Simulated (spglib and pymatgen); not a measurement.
ErSi2Ni in Cmcm

Space group Cmcm (No. 63); a = 3.940 Å, b = 16.385 Å, c = 3.906 Å, α = 90.00°, β = 90.00°, γ = 90.00°

```csv
atom,site,symmetry,x,y,z
Er,4c,m2m,0.0000,0.1060,0.2500
Si,4c,m2m,0.0000,0.2499,0.7500
Si,4c,m2m,0.0000,0.4596,0.2500
Ni,4c,m2m,0.0000,0.3233,0.2500
```

Q: What layers does a cut along (100) meet, and what is the surface unit cell?

A: Surface mesh 3.906 Å × 16.385 Å, angle 90.0°, area 64.00 Å². The stacking repeats (up to a lateral shift) every 1.970 Å. Layers (atoms within 0.1 Å grouped), per mesh:

| layer | height (Å) | atoms | gap to next (Å) |
|---|---|---|---|
| 1 | 0.00 | Er2 Ni2 Si4 | 1.97 |

Coordinates from mp-12382 of the Materials Project (computed, not measured). Worked out with spglib and pymatgen to 0.01 Å.
